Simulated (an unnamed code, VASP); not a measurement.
# SiPb (buckled honeycomb sheet of SiPb) in two plane-wave programs

Aim: how closely do two programs agree when they are given the same cell, functional and k mesh? Of the first pair: The structure shown is the start of the unnamed-code relaxation below; VASP solves that cell, so the two are compared at the walk's first step.

Method: plane waves, with VASP 6.6.1 beside it; PBE, in the unnamed code.

### Step 1. Starting point

The cell holds 2 atoms: 1 Si and 1 Pb. Cell: a = 4.328 Å, b = 4.328 Å, c = 13.600 Å, α = 90.0°, β = 90.0°, γ = 120.0°. As first built, before any earlier steps moved the atoms or strained the cell (in the runner's words): own sheet built from covalent radii; start for a relaxation. Vacuum lies along c.

Structure file:

```cif
data_structure
_symmetry_space_group_name_H-M 'P 1'
_symmetry_Int_Tables_number 1
_cell_length_a 4.3284
_cell_length_b 4.3284
_cell_length_c 13.6000
_cell_angle_alpha 90.000
_cell_angle_beta 90.000
_cell_angle_gamma 120.000
_cell_volume 220.66
loop_
_atom_site_label
_atom_site_type_symbol
_atom_site_fract_x
_atom_site_fract_y
_atom_site_fract_z
_atom_site_occupancy
Si1 Si 0.33333 0.66667 0.52206 1
Pb2 Pb 0.66667 0.33333 0.47794 1
```

### Step 2. The unnamed code: relaxation, PBE

The unnamed code runs on its default PAW (the set named soft_2) files.

The two programs are compared at the cell with which this relaxation starts, whose forces are those of its first step.

File input.yaml:

```yaml
crystal:
  lattice:
    - [4.32836, 0.0, 0.0]
    - [-2.16418, 3.74847, 0.0]
    - [0.0, 0.0, 13.6]
  atoms:
    - { symbol: Si, position: [0.33333333, 0.66666667, 0.52205882] }
    - { symbol: Pb, position: [0.66666667, 0.33333333, 0.47794118] }
kpoints:
  mp_grid: { grid: [5, 5, 1] }
scf:
  occupations: { method: fermi_dirac, width: 0.05 }
  max_iter: 100
hamiltonian:
  xc: pbe
relax:
  adjacent_minimum: "off"
  f_tol: 0.05
  max_steps: 40
  cell: { fix: [c, alpha, beta] }
```

Started as:

```
$ dft run input.yaml --threads 4 --pin off --max-ram 10240MiB --backend cpu --events-out ev --progress --plain --runs-dir out
```

Numbers of over 12 decimals in the logs are rounded to 6 here.

The log of the run:

```text
Engine: dft, x86_64-unknown-linux-gnu
Pseudopotentials: kind: paw
Pseudopotential: Si, paw, valence charge 4, recommended cutoff 420 eV (normal), Si.paw
Pseudopotential: Pb, paw, valence charge 14, recommended cutoff 420 eV (normal), Pb.paw
Functional definition: PBE
  parameter kappa = 0.804
  parameter beta = 0.066725
  exchange = pbe_x(kappa = kappa, mu = beta*pi^2/3)
  correlation = pbe_c(beta = beta)
Crystal: 2 atoms, lattice volume = 220.656 Å³
Basis set: ecut = 420 eV, 4311 PW (Γ), exchange–correlation on 60×60×192 points (8 copies of the dense FFT grid, shifted against one another)
Bands: 13, of which v1, the nominal top of the filled ones, is band 9 counted from 1 (8 counted from 0)
Symmetry: 6 space group operations
Space group: P3m1 (ITA 156), of the structure as read, at distance tolerance 6.0e-5 Å
k-points: 5 of 25 (time reversal used)
Non-local potential: Si, projectors of the file, l = 0: 2, l = 1: 2, l = 2: 2
Non-local potential: Pb, projectors of the file, l = 0: 2, l = 1: 2, l = 2: 2, l = 3: 2
PAW form: soft (Blöchl's): semilocal exchange-correlation on the pseudo side does not see the compensation charge
PAW one-centre angular grid: Si, 110 points (default); XC on 64 Gauss nodes
PAW one-centre angular grid: Pb, 590 points (default); XC on 64 Gauss nodes
Initial density: superposition of atomic densities (neutral atoms: chi_scale 0, normalization atom), corrected by the library's trained network
Initial wavefunctions: pseudopotential atomic-orbital guess
Functional: x = pbe(κ = 0.804, μ = 0.219515), c = pbe(β = 0.066725)
SCF iter   1: F=—  HF=-12540.339200 eV  |F-HF|=—  |Δ(HF+E_count)|=         —  Δρ=1.43e-3  dr2=1.91e-2  ethr=1.77e-3  ⟨swp⟩=9.8  Hψ=573  notcnv=0
preconditioner: auto → LDOS  [insulator: Δε(μ)=0.275 eV  Ē_g=14.696 eV  σ=0.050 eV  W_gap=0.82  n_scr=24 (ndim 8)  ℏωp=10.6 eV  f_vac=0.637  D(μ)=0.46/eV (n_scr^D=2)  ε∞_Penn≈1.5  β→1.0]
SCF iter   2: F=—  HF=-12540.344942 eV  |F-HF|=—  |Δ(HF+E_count)|=   5.74e-3  Δρ=1.86e-3  dr2=2.97e-2  ethr=1.06e-4  ⟨swp⟩=3.6  Hψ=189  notcnv=0
SCF iter   3: F=—  HF=-12540.339391 eV  |F-HF|=—  |Δ(HF+E_count)|=   5.55e-3  Δρ=2.47e-4  dr2=3.31e-4  ethr=1.06e-4  ⟨swp⟩=3.2  Hψ=134  notcnv=0
SCF iter   4: F=—  HF=-12540.339349 eV  |F-HF|=—  |Δ(HF+E_count)|=   4.29e-5  Δρ=5.29e-5  dr2=7.71e-6  ethr=1.84e-6  ⟨swp⟩=2.0  Hψ=119  notcnv=0
SCF iter   5: F=—  HF=-12540.339404 eV  |F-HF|=—  |Δ(HF+E_count)|=   5.52e-5  Δρ=8.00e-6  dr2=1.24e-7  ethr=4.28e-8  ⟨swp⟩=2.0  Hψ=110  notcnv=0
SCF iter   6: F=-12540.339404 eV  HF=-12540.339404 eV  |F-HF|=1.74e-8  |Δ(HF+E_count)|=   3.61e-7  Δρ=1.36e-6  dr2=4.55e-9  ethr=5.56e-10  ⟨swp⟩=5.2  Hψ=244  notcnv=0
SCF 1 converged in 6 iterations: F = -12540.339404 eV  dr2 = 4.55e-9
  greatest PAW one-centre occupation: 0.977 electrons in one spin orbital (limit 2), on the Pb atom at site 1 (counted from 0), in its partial waves of l = 2
relax step   1: F+E_penalty+E_count = -12540.33940410 eV  Δ(F+E_penalty+E_count) = +0.000e0 eV  max|allowed force component| = 5.555e-1 eV/Å  Δτ_max = 0.0000 Å  P = +0.892 GPa  Ω = 220.656 Å³  fix = [c, alpha, beta]  reactions: c +0.241 GPa  (6 SCF iters, dr2 threshold 1.00e-7 eV, accepted)
[...]
relax step   2: F+E_penalty+E_count = -12540.41348134 eV  Δ(F+E_penalty+E_count) = -7.408e-2 eV  max|allowed force component| = 2.221e-1 eV/Å  Δτ_max = 0.1261 Å  P = +0.055 GPa  Ω = 225.759 Å³  energy of the carried Pulay correction = -1.485e-4 eV  fix = [c, alpha, beta]  reactions: c -0.136 GPa  (6 SCF iters, dr2 threshold 2.00e-7 eV, accepted)
[...]
relax step   3: F+E_penalty+E_count = -12540.42313526 eV  Δ(F+E_penalty+E_count) = -9.654e-3 eV  max|allowed force component| = 6.087e-2 eV/Å  Δτ_max = 0.0473 Å  P = +0.052 GPa  Ω = 229.179 Å³  energy of the carried Pulay correction = -2.462e-4 eV  fix = [c, alpha, beta]  reactions: c +0.031 GPa  (6 SCF iters, dr2 threshold 2.00e-7 eV, accepted)
[...]
relax step   4: F+E_penalty+E_count = -12540.42371989 eV  Δ(F+E_penalty+E_count) = -5.846e-4 eV  max|allowed force component| = 6.854e-3 eV/Å  Δτ_max = 0.0080 Å  P = +0.014 GPa  Ω = 229.367 Å³  energy of the carried Pulay correction = -2.515e-4 eV  fix = [c, alpha, beta]  reactions: c +0.002 GPa  (5 SCF iters, dr2 threshold 2.00e-7 eV, accepted)
[...]
relax step   5: F+E_penalty+E_count = -12540.42400075 eV  Δ(F+E_penalty+E_count) = -2.809e-4 eV  max|allowed force component| = 6.891e-3 eV/Å  Δτ_max = 0.0000 Å  P = +0.014 GPa  Ω = 229.367 Å³  fix = [c, alpha, beta]  reactions: c +0.003 GPa  stress off target by 2.02e-2 GPa on what of the cell is left free  SCF on the basis re-selected at this cell (its energy is not comparable with the rows above)  (6 SCF iters)
basis re-selected at this cell: Δ(F+E_penalty+E_count) = -2.809e-4 eV, ΔP = +0.001 GPa vs the last step (what re-selecting the basis moved, of the pressure what is left beyond the Pulay correction that the steps carried, after the strain that the cell walked since its last selection, with what the two solves' SCF thresholds leave and, on support functions, any second-order correction that the steps lacked; it is no m [...]
SCF converged after 6 iterations
Free energy (F): -12540.424001 eV
Harris-Foulkes:  -12540.424001 eV  (|F-HF|=3.64e-12)
Internal energy: -12540.421399 eV  (E = F + TS)
E sigma→0 (E₀):  -12540.422700 eV
Entropy (-TS):   -0.002602 eV (-1.301 meV/atom)
Fermi energy:    -1.464024 eV
--- Per-component energies (eV) ---
  E_band       = -226.982629
  E_kinetic    = 327.233767
  E_local      = -4050.623490  (includes V_loc(G=0)·N_el)
  E_nonlocal   = 376.037121
  E_hartree    = 1818.628278
  E_xc         = -272.836480
  E_vxc        = -175.116117  (∫ρ·V_xc dr)
  E_paw        = -10920.814931  (= ΣΔE_a)
  E_vpaw       = -341.770558  (= ΣTr[D̂ρ^β])
  E_aug_tail   = 0.000056  (compensation charges beyond the density's cutoff)
  E_ewald      = 181.954280
  E_smearing   = -0.002602  (= −TS)
  E_closure    = 0.000000  (closes the sum)
  Σ components = -12540.424001   (vs F -12540.424001, Δ=0.00e0)
--- Forces (eV/Å), atoms counted from 1 ---
  atom   1  Si     0.00000000     0.00000000     0.00688999
  atom   2  Pb    -0.00000000     0.00000000    -0.00689114
  max |Σ_I F_I| component: 1.15e-6 eV/Å
--- Stress (GPa, compression-positive) ---
        0.020175       0.000000      -0.000000
        0.000000       0.020175      -0.000000
       -0.000000      -0.000000       0.002544
  P = ⅓ Tr σ = 0.0143 GPa (0.143 kbar)
--- Relaxed structure (4 steps of the walk, 4 accepted, 1 SCFs on fresh bases) ---
  F+E_penalty+E_count = -12540.42400075 eV   max|allowed force component| = 6.891e-3 eV/Å   (the final SCF, on the basis selected at the relaxed cell)
  cell:  # Å, volume = 229.3669 Å³
    - [4.412966, 3.1310625275759588e-18, 0]
    - [-2.206483, 3.821741, 0]
    - [0, 0, 13.6]
  atoms:
    - { symbol: Si, position: [0.333333, 0.666667, 0.528435] }
    - { symbol: Pb, position: [0.666667, 0.333333, 0.471565] }
```

Elapsed: 8.1 s, on 4 threads of Intel Xeon Platinum 8488C (Sapphire Rapids), shared host; peak memory 0.58 GiB.

In the SCF lines HF is the Harris–Foulkes energy and dr2 the Hartree energy of the density residual, in eV; the loop may stop once dr2 is under the threshold and the program's other checks hold. Hψ counts applications of the Hamiltonian.

### Step 3. VASP: single point, PBE, start cell, pair 1

The same cell, functional, mesh and smearing now go to VASP, with its own data sets.

Lines of VASP's logs that name or quote its potential files are left out.

File INCAR:

```
SYSTEM = SiPb
PREC = Accurate
ENCUT = 400
EDIFF = 1E-06
NELM = 120
ISMEAR = -1
SIGMA = 0.05
LREAL = .FALSE.
ALGO = Normal
GGA = PE
NBANDS = 15
LORBIT = 11
LWAVE = .FALSE.
LCHARG = .FALSE.
ISIF = 2
LASPH = .TRUE.
GGA_COMPAT = .FALSE.
EFERMI = MIDGAP
```

File POSCAR:

```
SiPb
1.0
    4.3283600000      0.0000000000      0.0000000000
   -2.1641800000      3.7484700000      0.0000000000
    0.0000000000      0.0000000000     13.6000000000
Si Pb
1 1
Direct
    0.3333333333      0.6666666667      0.5220588235
    0.6666666666      0.3333333334      0.4779411765
```

File KPOINTS:

```
Automatic mesh
0
Gamma
5 5 1
0 0 0
```

PAW data sets: Si and Pb_d (PBE family, release 64).

Started as:

```
$ mpirun -np 1 vasp_std
```

The log of the run:

```text
[banner, memory and clock lines left out]
running    1 mpi-ranks, on    1 nodes
 distrk:  each k-point on    1 cores,    1 groups
 distr:  one band on    1 cores,    1 groups

 POSCAR found type information on POSCAR SiPb
 POSCAR found :  2 types and       2 ions
 LDA part: xc-table for (Slater+PW92), standard interpolation
 POSCAR, INCAR and KPOINTS ok, starting setup
 FFT: planning ... GRIDC
 FFT: planning ... GRID_SOFT
 FFT: planning ... GRID
 WAVECAR not read
 entering main loop
       N       E                     dE             d eps       ncg     rms          rms(c)
DAV:   1     0.127701540896E+03    0.12770E+03   -0.65445E+03   158   0.748E+02
DAV:   2     0.242958764046E+01   -0.12527E+03   -0.12281E+03   199   0.241E+02
DAV:   3    -0.701200947676E+01   -0.94416E+01   -0.94232E+01   171   0.834E+01
DAV:   4    -0.734126958375E+01   -0.32926E+00   -0.32913E+00   199   0.234E+01
DAV:   5    -0.735638544803E+01   -0.15116E-01   -0.15115E-01   248   0.380E+00    0.291E+00
DAV:   6    -0.715743628436E+01    0.19895E+00   -0.40045E-01   192   0.538E+00    0.163E+00
DAV:   7    -0.711281288102E+01    0.44623E-01   -0.14340E-01   192   0.234E+00    0.616E-01
DAV:   8    -0.710669418817E+01    0.61187E-02   -0.22286E-02   239   0.947E-01    0.149E-01
DAV:   9    -0.710557440691E+01    0.11198E-02   -0.18913E-03   199   0.295E-01    0.722E-02
DAV:  10    -0.710409324562E+01    0.14812E-02   -0.10246E-03   192   0.250E-01    0.407E-02
DAV:  11    -0.710383632139E+01    0.25692E-03   -0.41937E-04   185   0.118E-01    0.237E-02
DAV:  12    -0.710413703933E+01   -0.30072E-03   -0.22523E-04   164   0.699E-02    0.181E-02
DAV:  13    -0.710441692652E+01   -0.27989E-03   -0.39202E-05   171   0.356E-02    0.862E-03
DAV:  14    -0.710479267195E+01   -0.37575E-03   -0.28788E-05   185   0.227E-02    0.599E-03
DAV:  15    -0.710495069353E+01   -0.15802E-03   -0.15634E-05   178   0.257E-02    0.517E-03
DAV:  16    -0.710498732338E+01   -0.36630E-04   -0.29374E-06   169   0.113E-02    0.220E-03
DAV:  17    -0.710500389968E+01   -0.16576E-04   -0.13232E-06   161   0.529E-03    0.603E-04
DAV:  18    -0.710500726088E+01   -0.33612E-05   -0.18779E-07   138   0.228E-03    0.374E-04
DAV:  19    -0.710500899967E+01   -0.17388E-05   -0.17659E-07   131   0.135E-03    0.303E-04
DAV:  20    -0.710500938555E+01   -0.38587E-06   -0.41428E-08   159   0.174E-03
   1 F= -.71050094E+01 E0= -.71022199E+01  d E =-.557907E-02
```

OUTCAR, selected parts (step 3):

```text
ion  position               nearest neighbor table
   1  0.333  0.667  0.522-   2 2.57   2 2.57   2 2.57
   2  0.667  0.333  0.478-   1 2.57   1 2.57   1 2.57

  LATTYP: Found a hexagonal cell.
 ALAT       =     4.3283600000
 C/A-ratio  =     3.1420676654

 Subroutine GETGRP returns: Found  6 space group operations
 (whereof  6 operations were pure point group operations)

The static configuration has the point symmetry C_3v.

 Found      5 irreducible k-points:

   k-points           NKPTS =      5   k-points in BZ     NKDIM =      5   number of bands    NBANDS=     15

   dimension x,y,z NGX =    28 NGY =   28 NGZ =   90
   dimension x,y,z NGXF=    56 NGYF=   56 NGZF=  180

   ENCUT  =  400.0 eV  29.40 Ry    5.42 a.u.   7.06  7.06 22.18*2*pi/ulx,y,z

   NELECT =      18.0000    total number of electrons

 k-points in reciprocal lattice and weights: Automatic mesh
   0.00000000  0.00000000  0.00000000       0.040
   0.20000000 -0.00000000  0.00000000       0.240
   0.40000000  0.00000000  0.00000000       0.240
   0.20000000  0.20000000  0.00000000       0.240
   0.40000000  0.20000000  0.00000000       0.240

 average (electrostatic) potential at core
       1 -91.4076       2 -99.1798

 E-fermi :  -2.1038

 k-point     1 :       0.0000    0.0000    0.0000
  band No.  band energies     occupation
    ...
      5     -18.6251      2.00000
      6     -12.6634      2.00000
      7      -4.9723      2.00000
      8      -2.2930      1.95556
      9      -2.2930      1.95556
     10      -2.0320      0.38402
     11       0.6276      0.00000
     12       1.6675      0.00000
     13       1.6675      0.00000
     14       2.5296      0.00000
    ...

 k-point     2 :       0.2000   -0.0000    0.0000
  band No.  band energies     occupation
    ...
      5     -18.6220      2.00000
      6     -12.2825      2.00000
      7      -5.9734      2.00000
      8      -3.7528      2.00000
      9      -2.9482      2.00000
     10      -0.3672      0.00000
     11       0.6687      0.00000
     12       1.9326      0.00000
     13       2.7286      0.00000
     14       2.9010      0.00000
    ...

 k-point     3 :       0.4000    0.0000    0.0000
  band No.  band energies     occupation
    ...
      5     -18.6119      2.00000
      6     -11.2835      2.00000
      7      -8.2573      2.00000
      8      -3.6747      2.00000
      9      -3.0411      2.00000
     10      -0.8458      0.00000
     11      -0.2211      0.00000
     12       2.8124      0.00000
     13       4.0106      0.00000
     14       4.5330      0.00000
    ...

  Total        1.6345822      1.6345824      0.3090688      0.0000000      0.0000000      0.0000000
  in kB       11.8686418     11.8686436      2.2441371      0.0000000      0.0000000      0.0000000
  external PRESSURE =       8.6604742 kB  Pullay stress =       0.0000000 kB

  energy-cutoff  :      400.00
  volume of cell :      220.66
      direct lattice vectors                 reciprocal lattice vectors
     4.328360000  0.000000000  0.000000000     0.231034387  0.133387756  0.000000000
    -2.164180000  3.748470000  0.000000000     0.000000000  0.266775511  0.000000000
     0.000000000  0.000000000 13.600000000     0.000000000  0.000000000  0.073529412

 POSITION                                       TOTAL-FORCE (eV/Angst)
 -----------------------------------------------------------------------------------
     -0.00000      2.49898      7.10000        -0.000000      0.000000      0.550653
      2.16418      1.24949      6.50000         0.000000      0.000000     -0.550653
 -----------------------------------------------------------------------------------
    total drift:                                0.000001     -0.000003     -0.000204

  FREE ENERGIE OF THE ION-ELECTRON SYSTEM (eV)
  ---------------------------------------------------
  free  energy   TOTEN  =        -7.1050093855 eV

  energy  without entropy=       -7.0994303163  energy(sigma->0) =       -7.10221985

 total charge
# of ion       s       p       d       tot
------------------------------------------
    1        0.827   0.802   0.000   1.629
    2        1.285   1.043   9.809  12.137
--------------------------------------------------
tot          2.112   1.846   9.809  13.766

[... 2 further parts left out ...]
```

### Step 4. Side by side

Known differences besides the potentials themselves: the cutoff is 420 eV in the unnamed code and 400 eV in VASP. Total energies have different zeros and are not compared.

Forces (eV/Å; atoms numbered as in POSCAR):

```
atom       unnamed x, y, z          VASP x, y, z
 Si1   0.000, 0.000, 0.555   0.000, 0.000, 0.551
 Pb2  0.000, 0.000, -0.555  0.000, 0.000, -0.551
```

The forces differ by 2.8 meV/Å r.m.s., which is 0.9 % of the r.m.s. force of 0.318 eV/Å (both taken over all components). Where the cell holds vacuum, a pressure given here is an average over it and none of the material.

### Step 5. The unnamed code: relaxation, PBE

This run makes the geometry at which the two programs are then compared.

The structure compared here is the end of the unnamed-code relaxation.

This is the run of step 2 again, met here at its other cell.

### Step 6. VASP: single point, PBE, cell relaxed in part, pair 2

The same cell, functional, mesh and smearing now go to VASP, with its own data sets.

Edit INCAR of step 3 so:

```diff
@@ -2,3 +2,3 @@
 PREC = Accurate
-ENCUT = 400
+ENCUT = 500
 EDIFF = 1E-06
```

File POSCAR:

```
SiPb
1.0
    4.4129664757      0.0000000000      0.0000000000
   -2.2064832379      3.8217410740      0.0000000000
    0.0000000000      0.0000000000     13.6000000000
Si Pb
1 1
Direct
    0.3333333333      0.6666666667      0.5284345848
    0.6666666666      0.3333333334      0.4715654152
```

KPOINTS is that of step 3.

Started as:

```
$ mpirun -np 1 vasp_std
```

The log of the run:

```text
[... set-up lines as in an earlier step ...]
 entering main loop
       N       E                     dE             d eps       ncg     rms          rms(c)
DAV:   1     0.147611937035E+03    0.14761E+03   -0.67855E+03   150   0.862E+02
DAV:   2     0.403365904097E+01   -0.14358E+03   -0.14107E+03   178   0.257E+02
DAV:   3    -0.701180496778E+01   -0.11045E+02   -0.11026E+02   199   0.893E+01
DAV:   4    -0.739628203165E+01   -0.38448E+00   -0.38441E+00   171   0.259E+01
[...]
DAV:  18    -0.718826164024E+01   -0.20958E-05   -0.68888E-08   159   0.139E-03    0.234E-04
DAV:  19    -0.718826430903E+01   -0.26688E-05   -0.32111E-07   138   0.149E-03    0.211E-04
DAV:  20    -0.718826480890E+01   -0.49987E-06   -0.57583E-08   145   0.132E-03
   1 F= -.71882648E+01 E0= -.71869222E+01  d E =-.268515E-02
```

Parts of OUTCAR (step 6):

```text
  Total        0.0016341      0.0016341     -0.0147655     -0.0000000      0.0000000      0.0000000
  in kB        0.0114146      0.0114146     -0.1031404     -0.0000000      0.0000000      0.0000000
  external PRESSURE =      -0.0267704 kB  Pullay stress =       0.0000000 kB

 POSITION                                       TOTAL-FORCE (eV/Angst)
 -----------------------------------------------------------------------------------
     -0.00000      2.54783      7.18671         0.000000      0.000000      0.004707
      2.20648      1.27391      6.41329        -0.000000     -0.000000     -0.004707
 -----------------------------------------------------------------------------------
    total drift:                                0.000000     -0.000000     -0.000094

  FREE ENERGIE OF THE ION-ELECTRON SYSTEM (eV)
  ---------------------------------------------------
  free  energy   TOTEN  =        -7.1882648089 eV

  energy  without entropy=       -7.1855796624  energy(sigma->0) =       -7.18692224

[... 1 part as in an earlier step ...]

[... 2 further parts left out ...]
[key lines of the parts left out:]
E-fermi :  -1.9837
```

### Step 7. Differences

What differs besides the data sets and the points named for the pairs above, as far as they apply: the cutoff is 420 eV in the unnamed code and 500 eV in VASP; the unnamed code's pressure holds a Pulay correction, VASP's none. Total energies have different zeros and are not compared.

The two programs side by side:

```
              quantity  unnamed  VASP  difference
        pressure (GPa)    0.01   0.00       +0.02
gap on the k mesh (eV)   0.275  0.270      +0.005
```

The largest component of a force difference here is 2 meV/Å. A gap on the mesh is an upper bound, since the band edges may lie between its points; neither run holds spin-orbit coupling, which can move the band edges of a compound of Pb. Where the cell holds vacuum, a pressure given here is an average over it and none of the material.

### Step 8. Outcome

| Property | Result |
| --- | --- |
| r.m.s. force difference (single point, PBE, start cell, pair 1) | 0.87 % of the r.m.s. force |
| difference in gap on the k mesh (single point, PBE, cell relaxed in part, pair 2) | 0.0048 eV |

What this shows: The r.m.s. force difference is 0.87 % of the r.m.s. force (single point, PBE, start cell, pair 1), within the 3 % picked in this series as the mark of a large difference. Such differences can come from data sets, numerical settings and the points named under the comparisons, not from the functional's error against experiment.

[Lines on the potential files, build, host, timing and source positions are cut from VASP's logs without a mark.]

[Logs are printed without paths, hosts, clocks, repeated set-up lines and the standing remarks that a program may print on its own settings, such as how far it seeks lower states.]

[Hosts, paths, dates, database ids (printed as entryN), source tags and the programs' standing remarks are cut or masked in the printed files.]

[VASP runs that did not converge can be left out without a line of their own.]
